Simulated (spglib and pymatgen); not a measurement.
Space group Pnma (No. 62); a = 6.838 Å, b = 4.287 Å, c = 7.195 Å, α = β = γ = 90.00°

```
atom  site  symmetry       x       y       z
----  ----  --------  ------  ------  ------
Dy      4c       .m.  0.0193  0.2500  0.1968
Ga      4c       .m.  0.1782  0.2500  0.5807
Ni      4c       .m.  0.2056  0.7500  0.4089
```

Question: Which lines does a powder of this crystal give with Ag Kα radiation (λ = 0.560885 Å)?

Answer: Simulated powder pattern, Ag Kα, λ = 0.560885 Å (kinematic, ideal powder, no thermal factors, no anomalous dispersion; the 30 strongest lines at most, above 1 %, up to 2θ = 30°):

```
2θ (°)  d (Å)  I/Imax (%)    hkl
------  -----  ----------  -----
8.73    3.683          20  (011)
8.94    3.598         5.4  (002)
9.41    3.419         4.0  (200)
12.04   2.673         5.6  (210)
12.60   2.556          54  (112)
12.85   2.506         100  (211)
12.99   2.478          35  (202)
14.24   2.263          17  (103)
14.83   2.173          20  (301)
15.03   2.144          37  (020)
15.40   2.093          39  (013)
18.88   1.710         5.3  (400)
19.54   1.652         6.9  (303)
19.92   1.621          22  (222)
20.04   1.612         9.9  (114)
20.76   1.556          12  (123)
20.84   1.551          11  (411)
20.93   1.544         4.0  (402)
21.18   1.526          14  (321)
22.97   1.408          10  (105)
24.14   1.341          25  (314)
24.22   1.337         5.0  (420)
24.75   1.309         6.8  (323)
24.84   1.304         7.8  (132)
24.97   1.297          15  (231)
25.87   1.253         4.2  (422)
26.41   1.228         7.5  (033)
26.47   1.225          11  (512)
27.57   1.177          11  (125)
28.51   1.139         5.3  (116)
```

The structure is the DFT-relaxed one (GGA, GGA+U or r2SCAN) of Materials Project entry mp-1102760. (spglib and pymatgen; tolerance 0.01 Å.)
